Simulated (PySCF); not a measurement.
BrH₃O₃Si.

```xyz
8

O      0.1922    -2.0155    -0.5683
Si    -0.5260    -0.6723     0.0790
O     -0.8466    -0.9364     1.6811
O     -1.9411    -0.3651    -0.7226
Br     0.8588     1.0972    -0.1292
H      0.5158    -1.9145    -1.4805
H     -0.0640    -1.0089     2.2549
H     -2.3815     0.4689    -0.4828
```
Charge 0, spin multiplicity 1.

The structure is a stationary point at PBE-D3(BJ)/def2-SVP. Other conformers were not sampled.

All values below come from PySCF with PBE0/pcSseg-1. Non-relativistic, no solvent.

Computed absolute GIAO shielding of each atom: isotropic value and principal components (ppm):
```
atom  σ(iso)     σ11     σ22     σ33   span
----  ------  ------  ------  ------  -----
O1     251.4   218.0   235.6   300.7   82.7
Si2    390.6   372.1   399.7   399.9   27.9
O3     251.3   217.9   235.3   300.8   82.9
O4     251.4   218.0   235.7   300.6   82.6
Br5   2530.3  2311.0  2311.3  2968.7  657.7
H6      28.7    21.3    24.3    40.5   19.3
H7      28.7    21.3    24.4    40.5   19.3
H8      28.7    21.3    24.3    40.6   19.3
```
